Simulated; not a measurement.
# chain of 1 thiophene ring with nitrile ends, between Au atomic chains

Aim: how well does this molecule conduct, and through which levels?

Program: an electronic-structure code. Level of theory: DFT PBE, plane waves, PAW; relaxation of a junction, electrodes held but for their tips, in the first sound run; inputs show where later runs differ. Results are calculated unless marked as measured.

### 1. The structure

The cell holds 23 atoms: 12 Au, 2 N, 6 C, 1 S and 2 H. Cell: a = 9.860 Å, b = 7.000 Å, c = 40.455 Å, α = 90.0°, β = 90.0°, γ = 90.0°. Electrodes: Au atomic chain; the apex atoms were set 11.855 Å apart; the free molecule is N#Cc1ccc(C#N)s1. Regions: lower lead, 6 atoms (6 Au); bridge, 11 atoms (2 N, 6 C, 1 S and 2 H); upper lead, 6 atoms (6 Au). Vacuum lies along a and b. The structure is stacked along c, and the current runs across the ab planes.

### 2. Relaxing the junction

The bridge and the electrodes' tips relax, while 8 atoms stay at the lead's spacing, so that the ends still repeat as a lead. A lower cutoff serves here, since only the geometry is wanted.

input.yaml

```yaml
crystal:
  lattice:
    - [9.86, 0.0, 0.0]
    - [0.0, 7.0, 0.0]
    - [0.0, 0.0, 40.4554776247]
  atoms:
    - { symbol: Au, position: [0.345700192, 0.499999957, 0.0] }
    - { symbol: Au, position: [0.345700192, 0.499999957, 0.064268182] }
    - { symbol: Au, position: [0.345700192, 0.499999957, 0.128536364] }
    - { symbol: Au, position: [0.345700192, 0.499999957, 0.192804546] }
    - { symbol: Au, position: [0.345700192, 0.499999957, 0.257072728] }
    - { symbol: Au, position: [0.345700192, 0.499999957, 0.32134091] }
    - { symbol: "N", position: [0.392659135, 0.49999995, 0.374880353] }
    - { symbol: C, position: [0.417259635, 0.499999946, 0.402928197] }
    - { symbol: C, position: [0.449676939, 0.499999965, 0.437350074] }
    - { symbol: C, position: [0.579309875, 0.499999974, 0.450211458] }
    - { symbol: C, position: [0.579309884, 0.500000018, 0.485520359] }
    - { symbol: C, position: [0.449676951, 0.500000037, 0.498381745] }
    - { symbol: S, position: [0.329661235, 0.499999969, 0.467865911] }
    - { symbol: C, position: [0.417259654, 0.500000054, 0.532803623] }
    - { symbol: "N", position: [0.392659148, 0.50000002, 0.560851465] }
    - { symbol: H, position: [0.670338751, 0.499999955, 0.435138551] }
    - { symbol: H, position: [0.670338765, 0.500000008, 0.500593264] }
    - { symbol: Au, position: [0.345700192, 0.499999957, 0.614390908] }
    - { symbol: Au, position: [0.345700192, 0.499999957, 0.67865909] }
    - { symbol: Au, position: [0.345700192, 0.499999957, 0.742927272] }
    - { symbol: Au, position: [0.345700192, 0.499999957, 0.807195454] }
    - { symbol: Au, position: [0.345700192, 0.499999957, 0.871463636] }
    - { symbol: Au, position: [0.345700192, 0.499999957, 0.935731818] }
kpoints:
  mp_grid: { grid: [1, 1, 1] }
scf:
  occupations: { method: fermi_dirac, width: 0.1 }
hamiltonian:
  xc: pbe
relax:
  constraints: [{ sites: [0, 1, 2, 3, 19, 20, 21, 22] }]
  f_tol: 0.07
  max_steps: 30
basis:
  ecutwfc: "340 eV"
```

Started as:

```sh
$ dft run input.yaml --threads 8 --pin off --max-ram 16384MiB --backend cpu --events-out ev --progress --plain --runs-dir out
```

Numbers of over 12 decimals in the logs are rounded to 6 here.

The log of the run:

```text
Warning: the atoms were moved onto the symmetric positions of the space group found under crystal.symmetry.tolerance 1.0e-5 (fractional; no operation is sought that the atoms, as they stand in a round, miss by more than twice it, and no atom is moved by as much as it), and the run uses the moved positions. Before a round's move an operation carried an atom to 1.13e-6 Å from where it should land, the largest such dist [...]
Warning: basis.ecutwfc = 340 eV is below the records' recommended 420 eV, and the density's cutoff is lower with it unless basis.ecutrho_ratio is high enough to keep the records' density cutoff: compare with a run at a higher cutoff
Engine: dft, aarch64-unknown-linux-gnu
Pseudopotentials: kind: paw
Pseudopotential: Au, paw, valence charge 19, recommended cutoff 420 eV (normal), Au.paw
Pseudopotential: N, paw, valence charge 5, recommended cutoff 420 eV (normal), N.paw
Pseudopotential: C, paw, valence charge 4, recommended cutoff 420 eV (normal), C.paw
Pseudopotential: S, paw, valence charge 6, recommended cutoff 420 eV (normal), S.paw
Pseudopotential: H, paw, valence charge 1, recommended cutoff 420 eV (normal), H.paw
Functional definition: PBE
  parameter kappa = 0.804
  parameter beta = 0.066725
  exchange = pbe_x(kappa = kappa, mu = beta*pi^2/3)
  correlation = pbe_c(beta = beta)
Crystal: 23 atoms, lattice volume = 2792.237 Å³
Basis set: ecut = 340 eV, 39793 PW (Γ), exchange–correlation on 120×90×500 points (8 copies of the dense FFT grid, shifted against one another)
Bands: 162, of which v1, the nominal top of the filled ones, is band 135 counted from 1 (134 counted from 0)
Symmetry: 4 space group operations
Space group: Pmm2 (ITA 25), of the structure as read, at distance tolerance 1.4e-4 Å
k-points: 1
Non-local potential: Au, projectors of the file, l = 0: 3, l = 1: 2, l = 2: 2, l = 3: 1
Non-local potential: N, projectors of the file, l = 0: 2, l = 1: 2, l = 2: 1
Non-local potential: C, projectors of the file, l = 0: 2, l = 1: 2, l = 2: 1
Non-local potential: S, projectors of the file, l = 0: 2, l = 1: 2, l = 2: 2
Non-local potential: H, projectors of the file, l = 0: 2, l = 1: 1
PAW form: soft (Blöchl's): semilocal exchange-correlation on the pseudo side does not see the compensation charge
PAW one-centre angular grid: Au, 590 points (default); XC on 64 Gauss nodes
PAW one-centre angular grid: N, 110 points (default); XC on 64 Gauss nodes
PAW one-centre angular grid: C, 110 points (default); XC on 64 Gauss nodes
PAW one-centre angular grid: S, 110 points (default); XC on 64 Gauss nodes
PAW one-centre angular grid: H, 110 points (default); XC on 64 Gauss nodes
Initial density: superposition of atomic densities (neutral atoms: chi_scale 0, normalization atom), corrected by the library's trained network
Initial wavefunctions: pseudopotential atomic-orbital guess
Functional: x = pbe(κ = 0.804, μ = 0.219515), c = pbe(β = 0.066725)
SCF iter   1: F=—  HF=-160979.515366 eV  |F-HF|=—  |Δ(HF+E_count)|=         —  Δρ=4.19e-3  dr2=3.80e0  ethr=1.77e-3  ⟨swp⟩=7.0  Hψ=691  notcnv=0  defer=6
preconditioner: auto → LDOS  [insulator: Δε(μ)=0.349 eV  Ē_g=7.396 eV  σ=0.100 eV  W_gap=0.65  n_scr=282 (ndim 8)  ℏωp=9.3 eV  f_vac=0.753  D(μ)=9.31/eV (n_scr^D=20)  ε∞_Penn≈2.6  β→1.0]
SCF iter   2: F=—  HF=-160978.783269 eV  |F-HF|=—  |Δ(HF+E_count)|=   7.32e-1  Δρ=5.65e-3  dr2=1.29e0  ethr=1.41e-3  ⟨swp⟩=4.0  Hψ=286  notcnv=0  defer=17
SCF iter   3: F=—  HF=-160978.715710 eV  |F-HF|=—  |Δ(HF+E_count)|=   6.76e-2  Δρ=4.95e-3  dr2=1.06e0  ethr=4.77e-4  ⟨swp⟩=5.0  Hψ=381  notcnv=0  defer=11
SCF iter   4: F=—  HF=-160978.529871 eV  |F-HF|=—  |Δ(HF+E_count)|=   1.86e-1  Δρ=1.01e-3  dr2=1.13e-1  ethr=3.91e-4  ⟨swp⟩=3.0  Hψ=292  notcnv=0  defer=13
SCF iter   5: F=—  HF=-160978.520338 eV  |F-HF|=—  |Δ(HF+E_count)|=   9.53e-3  Δρ=3.19e-4  dr2=2.06e-2  ethr=4.20e-5  ⟨swp⟩=2.0  Hψ=242  notcnv=0  defer=13
SCF iter   6: F=—  HF=-160978.520753 eV  |F-HF|=—  |Δ(HF+E_count)|=   4.15e-4  Δρ=2.32e-4  dr2=6.07e-3  ethr=7.63e-6  ⟨swp⟩=3.0  Hψ=286  notcnv=0  defer=11
SCF iter   7: F=—  HF=-160978.520447 eV  |F-HF|=—  |Δ(HF+E_count)|=   3.06e-4  Δρ=1.25e-4  dr2=1.97e-3  ethr=2.25e-6  ⟨swp⟩=1.0  Hψ=162  notcnv=0  defer=11
SCF iter   8: F=—  HF=-160978.520376 eV  |F-HF|=—  |Δ(HF+E_count)|=   7.15e-5  Δρ=5.65e-5  dr2=3.09e-4  ethr=7.28e-7  ⟨swp⟩=2.0  Hψ=152  notcnv=0  defer=11
SCF iter   9: F=-160978.520318 eV  HF=-160978.520376 eV  |F-HF|=5.87e-5  |Δ(HF+E_count)|=   6.00e-7  Δρ=3.31e-5  dr2=8.23e-5  ethr=3.70e-8  ⟨swp⟩=3.0  Hψ=589  notcnv=0
SCF 1 converged in 9 iterations: F = -160978.520318 eV  dr2 = 8.23e-5
  greatest PAW one-centre occupation: 1.001 electrons in one spin orbital (limit 2), on the Au atom at site 17 (counted from 0), in its partial waves of l = 0
relax step   1: F+E_penalty+E_count = -160978.52031766 eV  Δ(F+E_penalty+E_count) = +0.000e0 eV  max|allowed force component| = 1.423e0 eV/Å  Δτ_max = 0.0000 Å  (9 SCF iters, dr2 threshold 1.00e-4 eV, accepted)
Initial density: handed on by an earlier stage of this run
Initial wavefunctions: those handed on with the density
iter 1 solved again at ethr=1.08e-4 eV; its pass at ethr=3.10e-3 eV (dr2=2.93e-1 eV) is discarded
SCF iter   1: F=—  HF=-160978.835929 eV  |F-HF|=—  |Δ(HF+E_count)|=         —  Δρ=3.26e-3  dr2=2.76e-1  ethr=1.08e-4  ⟨swp⟩=2.0  Hψ=542  notcnv=0  defer=9
preconditioner: auto → LDOS  [metal: Δε(μ)=0.225 eV  Ē_g=6.458 eV  σ=0.100 eV  W_gap=0.46  n_scr=282 (ndim 8)  ℏωp=9.1 eV  f_vac=0.754  D(μ)=13.56/eV (n_scr^D=36)  β→1.0]
SCF iter   2: F=—  HF=-160978.853073 eV  |F-HF|=—  |Δ(HF+E_count)|=   1.71e-2  Δρ=2.55e-3  dr2=2.94e-1  ethr=1.02e-4  ⟨swp⟩=2.0  Hψ=306  notcnv=0  defer=9
SCF iter   3: F=—  HF=-160978.777736 eV  |F-HF|=—  |Δ(HF+E_count)|=   7.53e-2  Δρ=4.19e-4  dr2=7.14e-3  ethr=1.02e-4  ⟨swp⟩=2.0  Hψ=323  notcnv=0  defer=10
SCF iter   4: F=—  HF=-160978.777917 eV  |F-HF|=—  |Δ(HF+E_count)|=   1.81e-4  Δρ=1.30e-4  dr2=9.30e-4  ethr=2.64e-6  ⟨swp⟩=2.0  Hψ=237  notcnv=0  defer=10
SCF iter   5: F=—  HF=-160978.777889 eV  |F-HF|=—  |Δ(HF+E_count)|=   2.79e-5  Δρ=4.86e-5  dr2=2.10e-4  ethr=3.44e-7  ⟨swp⟩=2.0  Hψ=238  notcnv=0  defer=10
SCF iter   6: F=-160978.777881 eV  HF=-160978.777924 eV  |F-HF|=4.27e-5  |Δ(HF+E_count)|=   3.50e-5  Δρ=2.52e-5  dr2=7.15e-5  ethr=3.70e-8  ⟨swp⟩=3.0  Hψ=537  notcnv=0
SCF 2 converged in 6 iterations: F = -160978.777881 eV  dr2 = 7.15e-5
relax step   2: F+E_penalty+E_count = -160978.77788121 eV  Δ(F+E_penalty+E_count) = -2.576e-1 eV  max|allowed force component| = 9.023e-1 eV/Å  Δτ_max = 0.1910 Å  (6 SCF iters, dr2 threshold 1.00e-4 eV, accepted)
SCF iter   1: F=—  HF=-160978.938277 eV  |F-HF|=—  |Δ(HF+E_count)|=         —  Δρ=5.13e-3  dr2=7.98e-1  ethr=1.14e-3  ⟨swp⟩=6.0  Hψ=555  notcnv=0  defer=10
preconditioner: auto → LDOS  [insulator: Δε(μ)=0.288 eV  Ē_g=6.513 eV  σ=0.100 eV  W_gap=0.57  n_scr=282 (ndim 8)  ℏωp=9.1 eV  f_vac=0.754  D(μ)=11.75/eV (n_scr^D=24)  ε∞_Penn≈3.0  β→1.0]
SCF iter   2: F=—  HF=-160978.891212 eV  |F-HF|=—  |Δ(HF+E_count)|=   4.71e-2  Δρ=2.84e-3  dr2=3.27e-1  ethr=2.96e-4  ⟨swp⟩=3.0  Hψ=346  notcnv=0  defer=11
SCF iter   3: F=—  HF=-160978.822861 eV  |F-HF|=—  |Δ(HF+E_count)|=   6.84e-2  Δρ=9.63e-4  dr2=3.91e-2  ethr=1.21e-4  ⟨swp⟩=2.0  Hψ=300  notcnv=0  defer=11
SCF iter   4: F=—  HF=-160978.815573 eV  |F-HF|=—  |Δ(HF+E_count)|=   7.29e-3  Δρ=1.86e-4  dr2=1.94e-3  ethr=1.45e-5  ⟨swp⟩=3.0  Hψ=329  notcnv=0  defer=8
SCF iter   5: F=—  HF=-160978.815525 eV  |F-HF|=—  |Δ(HF+E_count)|=   4.84e-5  Δρ=6.61e-5  dr2=3.39e-4  ethr=7.19e-7  ⟨swp⟩=2.0  Hψ=217  notcnv=0  defer=8
SCF iter   6: F=—  HF=-160978.815610 eV  |F-HF|=—  |Δ(HF+E_count)|=   8.45e-5  Δρ=3.11e-5  dr2=9.08e-5  ethr=1.26e-7  ⟨swp⟩=2.0  Hψ=204  notcnv=0  defer=8
SCF iter   7: F=-160978.815618 eV  HF=-160978.815633 eV  |F-HF|=1.55e-5  |Δ(HF+E_count)|=   2.35e-5  Δρ=1.56e-5  dr2=2.74e-5  ethr=1.88e-8  ⟨swp⟩=4.0  Hψ=502  notcnv=0
SCF 3 converged in 7 iterations: F = -160978.815618 eV  dr2 = 2.74e-5
relax step   3: F+E_penalty+E_count = -160978.81561764 eV  Δ(F+E_penalty+E_count) = -3.774e-2 eV  max|allowed force component| = 1.013e0 eV/Å  Δτ_max = 0.1877 Å  (7 SCF iters, dr2 threshold 5.09e-5 eV, accepted)
[... from here on, the SCF cycles and remarks between the steps are left out ...]
relax step   4: F+E_penalty+E_count = -160978.89596777 eV  Δ(F+E_penalty+E_count) = -8.035e-2 eV  max|allowed force component| = 2.304e-1 eV/Å  Δτ_max = 0.1024 Å  (6 SCF iters, dr2 threshold 1.00e-4 eV, accepted)
relax step   5: F+E_penalty+E_count = -160978.91301191 eV  Δ(F+E_penalty+E_count) = -1.704e-2 eV  max|allowed force component| = 1.189e-1 eV/Å  Δτ_max = 0.0998 Å  (9 SCF iters, accepted)
relax step   6: F+E_penalty+E_count = -160978.96086987 eV  Δ(F+E_penalty+E_count) = -4.786e-2 eV  max|allowed force component| = 1.353e-1 eV/Å  Δτ_max = 0.1904 Å  (11 SCF iters, accepted)
relax step   7: F+E_penalty+E_count = -160979.00295673 eV  Δ(F+E_penalty+E_count) = -4.209e-2 eV  max|allowed force component| = 1.138e-1 eV/Å  Δτ_max = 0.1941 Å  (10 SCF iters, accepted)
relax step   8: F+E_penalty+E_count = -160979.01888324 eV  Δ(F+E_penalty+E_count) = -1.593e-2 eV  max|allowed force component| = 7.858e-2 eV/Å  Δτ_max = 0.1943 Å  (8 SCF iters, dr2 threshold 9.15e-6 eV, accepted)
relax step   9: F+E_penalty+E_count = -160979.02730642 eV  Δ(F+E_penalty+E_count) = -8.423e-3 eV  max|allowed force component| = 7.770e-2 eV/Å  Δτ_max = 0.0669 Å  (9 SCF iters, accepted)
relax step  10: F+E_penalty+E_count = -160979.04028662 eV  Δ(F+E_penalty+E_count) = -1.298e-2 eV  max|allowed force component| = 7.747e-2 eV/Å  Δτ_max = 0.1960 Å  (9 SCF iters, accepted)
relax step  11: F+E_penalty+E_count = -160979.04567929 eV  Δ(F+E_penalty+E_count) = -5.393e-3 eV  max|allowed force component| = 6.215e-2 eV/Å  Δτ_max = 0.1942 Å  (7 SCF iters, dr2 threshold 5.87e-6 eV, accepted)
iter 1 solved again at ethr=8.93e-10 eV; its pass at ethr=3.10e-3 eV (dr2=2.41e-6 eV) is discarded
SCF iter   1: F=—  HF=-160979.045226 eV  |F-HF|=—  |Δ(HF+E_count)|=         —  Δρ=8.91e-6  dr2=2.43e-6  ethr=8.93e-10  ⟨swp⟩=2.0  Hψ=384  notcnv=0  defer=9
preconditioner: auto → LDOS  [insulator: Δε(μ)=0.276 eV  Ē_g=6.464 eV  σ=0.100 eV  W_gap=0.57  n_scr=282 (ndim 8)  ℏωp=9.1 eV  f_vac=0.753  D(μ)=11.97/eV (n_scr^D=24)  ε∞_Penn≈3.0  β→1.0]
SCF iter   2: F=—  HF=-160979.045681 eV  |F-HF|=—  |Δ(HF+E_count)|=   4.56e-4  Δρ=7.42e-6  dr2=3.10e-6  ethr=8.93e-10  ⟨swp⟩=3.0  Hψ=293  notcnv=0  defer=9
SCF iter   3: F=—  HF=-160979.045681 eV  |F-HF|=—  |Δ(HF+E_count)|=   6.63e-7  Δρ=2.50e-6  dr2=2.78e-7  ethr=8.93e-10  ⟨swp⟩=2.0  Hψ=277  notcnv=0  defer=9
SCF iter   4: F=-160979.045681 eV  HF=-160979.045681 eV  |F-HF|=2.10e-8  |Δ(HF+E_count)|=   2.79e-9  Δρ=9.84e-7  dr2=5.56e-8  ethr=3.70e-11  ⟨swp⟩=5.0  Hψ=520  notcnv=0
SCF 12 converged in 4 iterations: F = -160979.045681 eV  dr2 = 5.56e-8
relax step  12: F+E_penalty+E_count = -160979.04568078 eV  Δ(F+E_penalty+E_count) = -1.484e-6 eV  max|allowed force component| = 6.218e-2 eV/Å  Δτ_max = 0.0000 Å  (4 SCF iters, accepted)
SCF converged after 4 iterations
Free energy (F): -160979.045681 eV
Harris-Foulkes:  -160979.045681 eV  (|F-HF|=2.10e-8)
Internal energy: -160978.615188 eV  (E = F + TS)
E sigma→0 (E₀):  -160978.830435 eV
Entropy (-TS):   -0.430492 eV (-18.717 meV/atom)
Fermi energy:    -3.404285 eV
--- Per-component energies (eV) ---
  E_band       = -7951.400250
  E_kinetic    = 8189.536233
  E_local      = -82626.186464  (includes V_loc(G=0)·N_el)
  E_nonlocal   = 1182.661316
  E_hartree    = 36811.538343
  E_xc         = -3225.683699
  E_vxc        = -3872.781562  (∫ρ·V_xc dr)
  E_paw        = -117942.936084  (= ΣΔE_a)
  E_vpaw       = -4447.768505  (= ΣTr[D̂ρ^β])
  E_aug_tail   = 0.040721  (compensation charges beyond the density's cutoff)
  E_ewald      = -3367.585554
  E_smearing   = -0.430492  (= −TS)
  E_closure    = -0.000000  (closes the sum)
  Σ components = -160979.045681   (vs F -160979.045681, Δ=0.00e0)
--- Forces (eV/Å), atoms counted from 1 ---
  atom   1  Au     0.01188832     0.00000000     0.03799393
  atom   2  Au    -0.03615928    -0.00000000    -0.09678796
  atom   3  Au    -0.04998949    -0.00000000     0.22028788
  atom   4  Au     0.08290457     0.00000000     0.47560049
  atom   5  Au    -0.00806661     0.00000000     0.00607714
  atom   6  Au     0.01426551     0.00000000    -0.00751027
  atom   7  N     -0.01123923     0.00000000     0.06218233
  atom   8  C     -0.03701698     0.00000000    -0.05018212
  atom   9  C      0.00784561    -0.00000000    -0.00135192
  atom  10  C      0.01727338    -0.00000000     0.01460202
  atom  11  C      0.01727338     0.00000000    -0.01460202
  atom  12  C      0.00784561     0.00000000     0.00135192
  atom  13  S      0.03058718     0.00000000    -0.00000000
  atom  14  C     -0.03701698    -0.00000000     0.05018212
  atom  15  N     -0.01123923     0.00000000    -0.06218233
  atom  16  H     -0.00697044     0.00000000    -0.00419845
  atom  17  H     -0.00697044     0.00000000     0.00419845
  atom  18  Au     0.01426551     0.00000000     0.00751027
  atom  19  Au    -0.00806661     0.00000000    -0.00607714
  atom  20  Au     0.08290457    -0.00000000    -0.47560049
  atom  21  Au    -0.04998949    -0.00000000    -0.22028788
  atom  22  Au    -0.03615928     0.00000000     0.09678796
  atom  23  Au     0.01188832    -0.00000000    -0.03799393
  max |Σ_I F_I| component: 5.79e-5 eV/Å
--- Relaxed structure (12 steps of the walk, 12 accepted, 0 SCFs on fresh bases) ---
  F+E_penalty+E_count = -160979.04568078 eV   max|allowed force component| = 6.218e-2 eV/Å
  atoms:
    - { symbol: Au, position: [0.345700192, 0.5, 4.3478236409706e-11] }
    - { symbol: Au, position: [0.345700192, 0.5, 0.064268] }
    - { symbol: Au, position: [0.345700192, 0.5, 0.128536] }
    - { symbol: Au, position: [0.345700192, 0.5, 0.192805] }
    - { symbol: Au, position: [0.269523, 0.5, 0.259063] }
    - { symbol: Au, position: [0.313574, 0.5, 0.322130] }
    - { symbol: N, position: [0.330894, 0.5, 0.373457] }
    - { symbol: C, position: [0.343900, 0.5, 0.402338] }
    - { symbol: C, position: [0.371529, 0.5, 0.436669] }
    - { symbol: C, position: [0.501507, 0.5, 0.450562] }
    - { symbol: C, position: [0.501507, 0.5, 0.485170] }
    - { symbol: C, position: [0.371529, 0.5, 0.499063] }
    - { symbol: S, position: [0.247836, 0.5, 0.467866] }
    - { symbol: C, position: [0.343900, 0.5, 0.533394] }
    - { symbol: N, position: [0.330894, 0.5, 0.562275] }
    - { symbol: H, position: [0.592890, 0.5, 0.435446] }
    - { symbol: H, position: [0.592890, 0.5, 0.500286] }
    - { symbol: Au, position: [0.313574, 0.5, 0.613602] }
    - { symbol: Au, position: [0.269523, 0.5, 0.676669] }
    - { symbol: Au, position: [0.345700192, 0.5, 0.742927] }
    - { symbol: Au, position: [0.345700192, 0.5, 0.807195] }
    - { symbol: Au, position: [0.345700192, 0.5, 0.871464] }
    - { symbol: Au, position: [0.345700192, 0.5, 0.935732] }
```

The job ended after 72 s (8 threads of Arm Neoverse N1, shared host; peak memory 1.6 GiB).

Step by step:

```csv
step,energy less that of the first step (eV),largest force component (eV/Å)
1,0.0000,1.4227
2,-0.2576,0.9023
3,-0.2953,1.0129
4,-0.3757,0.2304
5,-0.3927,0.1189
6,-0.4406,0.1353
7,-0.4826,0.1138
8,-0.4986,0.0786
9,-0.5070,0.0777
10,-0.5200,0.0775
11,-0.5254,0.0621
12,-0.5254,0.0622
```

Forces are held to the 4 operations that the run works with; a distortion that breaks them can't arise in this run.

The atoms that moved most (Å):

```csv
atom,dx,dy,dz,length
S13,-0.807,0.000,0.000,0.807
C12,-0.771,0.000,0.028,0.771
C9,-0.771,0.000,-0.028,0.771
C11,-0.767,0.000,-0.014,0.767
C10,-0.767,0.000,0.014,0.767
H17,-0.764,0.000,-0.012,0.764
H16,-0.764,0.000,0.012,0.764
Au5,-0.751,0.000,0.081,0.755
```

The relaxed structure:

```cif
data_structure
_symmetry_space_group_name_H-M 'P 1'
_symmetry_Int_Tables_number 1
_cell_length_a 9.8600
_cell_length_b 7.0000
_cell_length_c 40.4555
_cell_angle_alpha 90.000
_cell_angle_beta 90.000
_cell_angle_gamma 90.000
_cell_volume 2792.24
loop_
_atom_site_label
_atom_site_type_symbol
_atom_site_fract_x
_atom_site_fract_y
_atom_site_fract_z
_atom_site_occupancy
Au1 Au 0.34570 0.50000 0.00000 1
Au2 Au 0.34570 0.50000 0.06427 1
Au3 Au 0.34570 0.50000 0.12854 1
Au4 Au 0.34570 0.50000 0.19280 1
Au5 Au 0.26952 0.50000 0.25906 1
Au6 Au 0.31357 0.50000 0.32213 1
N7 N 0.33089 0.50000 0.37346 1
C8 C 0.34390 0.50000 0.40234 1
C9 C 0.37153 0.50000 0.43667 1
C10 C 0.50151 0.50000 0.45056 1
C11 C 0.50151 0.50000 0.48517 1
C12 C 0.37153 0.50000 0.49906 1
S13 S 0.24784 0.50000 0.46787 1
C14 C 0.34390 0.50000 0.53339 1
N15 N 0.33089 0.50000 0.56228 1
H16 H 0.59289 0.50000 0.43545 1
H17 H 0.59289 0.50000 0.50029 1
Au18 Au 0.31357 0.50000 0.61360 1
Au19 Au 0.26952 0.50000 0.67667 1
Au20 Au 0.34570 0.50000 0.74293 1
Au21 Au 0.34570 0.50000 0.80720 1
Au22 Au 0.34570 0.50000 0.87146 1
Au23 Au 0.34570 0.50000 0.93573 1
```

Numbers from this step:

```
energy at zero smearing : -160978.8304 eV
```

The largest force component on a free atom ends at 0.062 eV/Å, under the limit of 0.07. The apex atoms end 11.79 Å apart, and their nearest bridge atoms lie at 2.08 Å (Au–N) and 2.08 Å (Au–N).

(Part 1 of 3 ends here.)

[Logs are printed without paths, hosts, clocks, repeated set-up lines and the standing remarks that a program may print on its own settings, such as how far it seeks lower states.]

[Hosts, paths, dates, database ids (printed as entryN), source tags and the programs' standing remarks are cut or masked in the printed files.]
